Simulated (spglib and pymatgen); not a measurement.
**CsVZnF6: a form to analyse**

This cell was written in a non-standard basis with a shifted origin.

```yaml
crystal:
  lattice:
    - [-3.79772, -2.04276, 6.18116]
    - [-1.40758, -7.30063, 1.23358]
    - [10.75732, 4.60369, -5.54057]
  atoms:
    - { symbol: Cs, position: [0.83763, 0.00224, 0.18737] }
    - { symbol: Cs, position: [0.83171, 0.74928, 0.43441] }
    - { symbol: F, position: [0.22483, 0.44584, 0.13097] }
    - { symbol: F, position: [0.43876, 0.44548, 0.74290] }
    - { symbol: F, position: [0.21418, 0.04784, 0.12068] }
    - { symbol: F, position: [0.83294, 0.70368, 0.87888] }
    - { symbol: F, position: [0.45516, 0.70368, 0.50110] }
    - { symbol: F, position: [0.45021, 0.05853, 0.74366] }
    - { symbol: F, position: [0.44451, 0.30568, 0.49081] }
    - { symbol: F, position: [0.85280, 0.30604, 0.50110] }
    - { symbol: F, position: [0.23058, 0.30604, 0.87888] }
    - { symbol: F, position: [0.83640, 0.04784, 0.74290] }
    - { symbol: F, position: [0.81654, 0.44548, 0.12068] }
    - { symbol: F, position: [0.21913, 0.69299, 0.87812] }
    - { symbol: V, position: [0.83467, 0.87576, 0.81089] }
    - { symbol: V, position: [0.33467, 0.37576, 0.81089] }
    - { symbol: Zn, position: [0.83467, 0.37576, 0.81089] }
    - { symbol: Zn, position: [0.33467, 0.37576, 0.31089] }
```

Task: Determine the space group and list the independent atoms.

Result: Orthorhombic, point group mmm, Pearson symbol oI36; the primitive cell holds 18 atoms. Sites, in one of the equivalent choices of origin:

Space group Imma (No. 74); a = 7.4434 Å, b = 7.6050 Å, c = 10.6756 Å, α = 90.00°, β = 90.00°, γ = 90.00°

| atom | site | symmetry | x | y | z |
|---|---|---|---|---|---|
| Cs | 4e | mm2 | 0.0000 | 0.2500 | 0.6235 |
| V | 4a | 2/m.. | 0.0000 | 0.0000 | 0.0000 |
| Zn | 4c | .2/m. | 0.2500 | 0.2500 | 0.2500 |
| F | 4e | mm2 | 0.0000 | 0.7500 | 0.0672 |
| F | 4e | mm2 | 0.0000 | 0.2500 | 0.3201 |
| F | 16j | 1 | 0.1889 | 0.0512 | 0.1209 |

Structure: Materials Project mp-1225824, relaxed with DFT. Analysis: spglib and pymatgen, 0.01 Å.
